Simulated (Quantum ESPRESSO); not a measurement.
**Quantum ESPRESSO run on PtAl2 (Fm-3m, 3 atoms in the cell): self-consistent single point**

Computed with PBE, PSlibrary PAW (PBE) pseudopotentials (plane waves; Quantum ESPRESSO 7.5).

This input was run:

```fortran
&CONTROL
 calculation = 'scf'
 prefix = 'PtAl2'
 outdir = './tmp/'
 pseudo_dir = './'
 tprnfor = .true.
 tstress = .true.
/
&SYSTEM
 ibrav = 2
 A = 5.8000740000
 nat = 3
 ntyp = 2
 ecutwfc = 45
 ecutrho = 450
 occupations = 'smearing'
 smearing = 'fd'
 degauss = 0.0073499
/
&ELECTRONS
 conv_thr = 1.0d-9
/
ATOMIC_SPECIES
Al    26.9815  Al.pbe-n-kjpaw_psl.1.0.0.UPF
Pt   195.0840  Pt.pbe-n-kjpaw_psl.1.0.0.UPF
ATOMIC_POSITIONS {crystal}
Al    0.2500000000    0.2500000000    0.2500000000
Al    0.7500000000    0.7500000000    0.7500000000
Pt    0.0000000000    0.0000000000    0.0000000000
K_POINTS {automatic}
13 13 13  0 0 0
```

The program printed (abridged):

```
     file Al.pbe-n-kjpaw_psl.1.0.0.UPF: wavefunction(s)  3S 3P renormalized
     file Pt.pbe-n-kjpaw_psl.1.0.0.UPF: wavefunction(s)  6S 5D renormalized
     G-vector sticks info
     --------------------
     sticks:   dense  smooth     PW     G-vecs:    dense   smooth      PW
     Sum        1879     745    235                53089    13443    2277

     bravais-lattice index     =            2
     lattice parameter (alat)  =      10.9606  a.u.
     unit-cell volume          =     329.1829 (a.u.)^3
     number of atoms/cell      =            3
     number of atomic types    =            2
     number of electrons       =        16.00
     number of Kohn-Sham states=           12
     kinetic-energy cutoff     =      45.0000  Ry
     charge density cutoff     =     450.0000  Ry
     scf convergence threshold =      1.0E-09
     mixing beta               =       0.7000
     number of iterations used =            8  plain     mixing
     Exchange-correlation= SLA  PW   PBX  PBC
                           (   1   4   3   4   0   0   0)

     crystal axes: (cart. coord. in units of alat)
               a(1) = (  -0.500000   0.000000   0.500000 )
               a(2) = (   0.000000   0.500000   0.500000 )
               a(3) = (  -0.500000   0.500000   0.000000 )

     reciprocal axes: (cart. coord. in units 2 pi/alat)
               b(1) = ( -1.000000 -1.000000  1.000000 )
               b(2) = (  1.000000  1.000000  1.000000 )
               b(3) = ( -1.000000  1.000000 -1.000000 )

     ./Al.pbe-n-kjpaw_psl.1.0.0.UPF
     Pseudo is Projector augmented-wave + core cor, Zval =  3.0
     Shape of augmentation charge: PSQ
     Using radial grid of 1135 points,  6 beta functions with:
     Q(r) pseudized with 0 coefficients

     ./Pt.pbe-n-kjpaw_psl.1.0.0.UPF
     Pseudo is Projector augmented-wave + core cor, Zval = 10.0
     Shape of augmentation charge: PSQ
     Using radial grid of 1277 points,  6 beta functions with:
     Q(r) pseudized with 0 coefficients

     atomic species   valence    mass     pseudopotential
     Al                3.00    26.98150     Al( 1.00)
     Pt               10.00   195.08400     Pt( 1.00)

     48 Sym. Ops., with inversion, found

   Cartesian axes

     site n.     atom                  positions (alat units)
         1        Al     tau(   1) = (  -0.2500000   0.2500000   0.2500000  )
         2        Al     tau(   2) = (  -0.7500000   0.7500000   0.7500000  )
         3        Pt     tau(   3) = (   0.0000000   0.0000000   0.0000000  )

     number of k points=    84  Fermi-Dirac smearing, width (Ry)=  0.0073
                       cart. coord. in units 2pi/alat
        k(    1) = (   0.0000000   0.0000000   0.0000000), wk =   0.0009103
        k(    2) = (  -0.0769231   0.0769231  -0.0769231), wk =   0.0072827
        k(    3) = (  -0.1538462   0.1538462  -0.1538462), wk =   0.0072827
   [... 81 lines left out ...]

     Dense  grid:    53089 G-vectors     FFT dimensions: (  54,  54,  54)

     Smooth grid:    13443 G-vectors     FFT dimensions: (  36,  36,  36)

     Initial potential from superposition of free atoms

     starting charge      15.9954, renormalised to      16.0000

     Self-consistent Calculation

     iteration #  1     ecut=    45.00 Ry     beta= 0.70
     Davidson diagonalization with overlap
     ethr =  1.00E-02,  avg # of iterations =  4.5

     Threshold (ethr) on eigenvalues was too large:
     Diagonalizing with lowered threshold

     Davidson diagonalization with overlap
     ethr =  6.11E-04,  avg # of iterations =  3.6

     total energy              =    -826.43733678 Ry
     estimated scf accuracy    <       0.13147092 Ry

     iteration #  2     ecut=    45.00 Ry     beta= 0.70
     Davidson diagonalization with overlap
     ethr =  8.22E-04,  avg # of iterations =  2.9

     total energy              =    -826.46186574 Ry
     estimated scf accuracy    <       0.16842821 Ry

     iteration #  3     ecut=    45.00 Ry     beta= 0.70
     Davidson diagonalization with overlap
     ethr =  8.22E-04,  avg # of iterations =  1.8

     total energy              =    -826.49167083 Ry
     estimated scf accuracy    <       0.00190827 Ry

   [... 6 blocks of this kind left out ...]

     iteration # 10     ecut=    45.00 Ry     beta= 0.70
     Davidson diagonalization with overlap
     c_bands:  1 eigenvalues not converged
     ethr =  2.01E-11,  avg # of iterations =  7.4

     total energy              =    -826.49350302 Ry
     estimated scf accuracy    <       0.00000007 Ry

     iteration # 11     ecut=    45.00 Ry     beta= 0.70
     Davidson diagonalization with overlap
     ethr =  2.01E-11,  avg # of iterations =  4.1

     End of self-consistent calculation

          k = 0.0000 0.0000 0.0000 (  1687 PWs)   bands (ev):

    -0.1414   5.1317   5.1317   5.1317   6.5486   6.5486  13.9712  14.3629
    14.3629  14.3629  16.2282  16.2283

          k =-0.0769 0.0769-0.0769 (  1681 PWs)   bands (ev):

    -0.0560   5.0841   5.1613   5.1613   6.5377   6.5377  13.2498  14.1094
    14.1462  14.1462  16.4743  16.4743

   [... 82 blocks of this kind left out ...]

     the Fermi energy is    10.5168 ev

!    total energy              =    -826.49350303 Ry
     estimated scf accuracy    <          9.2E-10 Ry
     smearing contrib. (-TS)   =      -0.00267717 Ry
     internal energy E=F+TS    =    -826.49082586 Ry

     The total energy is F=E-TS. E is the sum of the following terms:
     one-electron contribution =       4.49651346 Ry
     hartree contribution      =      12.37017321 Ry
     xc contribution           =     -29.30020726 Ry
     ewald contribution        =     -59.92957939 Ry
     one-center paw contrib.   =    -754.12772590 Ry

     convergence has been achieved in  11 iterations

     Forces acting on atoms (cartesian axes, Ry/au):

     atom    1 type  1   force =     0.00000000    0.00000000    0.00000000
   [... zero for the other atoms too ...]

     Total force =     0.000000     Total SCF correction =     0.000000

          total   stress  (Ry/bohr**3)                   (kbar)     P=      113.86
   0.00077401  -0.00000000   0.00000000          113.86       -0.00        0.00
  -0.00000000   0.00077401  -0.00000000           -0.00      113.86       -0.00
   0.00000000  -0.00000000   0.00077401            0.00       -0.00      113.86

   JOB DONE.
```

The run converged in 11 iterations.

The starting cell has typed, rounded lattice constants, without a prior relaxation at this level. Its lattice was rescaled by a random factor within 2.5 % of one. Spin-orbit coupling is off. Spin polarisation is off. With a pressure of about 11 GPa the cell is away from its equilibrium volume at this level.

Cost on one core of a shared machine: roughly 70 s.
